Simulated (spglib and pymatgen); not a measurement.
**RbSmTe$_{2}$: one structure**

A powder of RbSmTe2 is trigonal.

Simulated powder pattern, Cu Kα, λ = 1.54184 Å (kinematic, ideal powder, no thermal factors, no anomalous dispersion; the 18 strongest lines at most, above 1 %, up to 2θ = 90°):

| 2θ (°) | I/Imax (%) |
|---|---|
| 10.40 | 22 |
| 26.39 | 100 |
| 33.32 | 12 |
| 36.08 | 35 |
| 39.20 | 38 |
| 40.67 | 5.2 |
| 42.50 | 4.8 |
| 45.24 | 8.3 |
| 47.88 | 19 |
| 54.33 | 11 |
| 59.19 | 11 |
| 63.53 | 16 |
| 68.63 | 5.8 |
| 69.02 | 10 |
| 71.05 | 6.4 |
| 75.28 | 3.6 |
| 84.27 | 4.1 |
| 86.44 | 3.8 |

**Question.** Index the lines and give the lattice centring and cell parameters.

**Answer.** Centring R, a = 4.5963 Å, b = 4.5963 Å, c = 25.5229 Å, α = 90.00°, β = 90.00°, γ = 120.00°. Lines: 10.40° (0003), 26.39° (1 0 -1 4), 33.32° (1 0 -1 7), 36.08° (0 1 -1 8), 39.20° (1 1 -2 0), 40.67° (1 1 -2 3), 42.50° (0 0 0 12), 45.24° (0 1 -1 11), 47.88° (0 2 -2 4), 54.33° (2 0 -2 8), 59.19° (1 1 -2 12), 63.53° (2 1 -3 4), 68.63° (1 1 -2 15), 69.02° (1 2 -3 8), 71.05° (3 0 -3 0), 75.28° (1 2 -3 11), 84.27° (2 2 -4 0), 86.44° (3 0 -3 12)+(0 3 -3 12). The structure behind the pattern has space group R-3m, hexagonal axes (No. 166); the lines alone need not fix it.

Coordinates from mp-999269 of the Materials Project (computed, not measured). Worked out with spglib and pymatgen to 0.01 Å.
